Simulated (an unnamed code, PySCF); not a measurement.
Caution: the highest occupied level lies above zero, so the state may not be bound. This triplet is an excited state, 1.05 eV above the relaxed singlet at the level frozen-core CCSD(T)/aug-cc-pVTZ // PBE0-D3(BJ)/def2-TZVPD (unnamed code).

## H3AlFSi, SMILES `[F][Al-][SiH3]` (excited triplet) (charge -1, multiplicity 3)

These are PySCF with PBE0-D3(BJ)/def2-TZVPD values and carry that method's errors.

| Quantity | Result |
|---|---|
| highest occupied spin orbital | 0.94 eV |
| total energy | -633.3497 Ha |
| cost | around 70 core-seconds (rough) |

```xyz
6

F      2.9074    -0.4115     0.2360
Al     1.6800     0.6430    -0.3247
Si    -0.6609     0.0218    -0.0163
H     -1.2169    -0.1493     1.3837
H     -1.5056     1.1235    -0.5970
H     -1.2039    -1.2274    -0.6818
```
Charge -1, spin multiplicity 3.
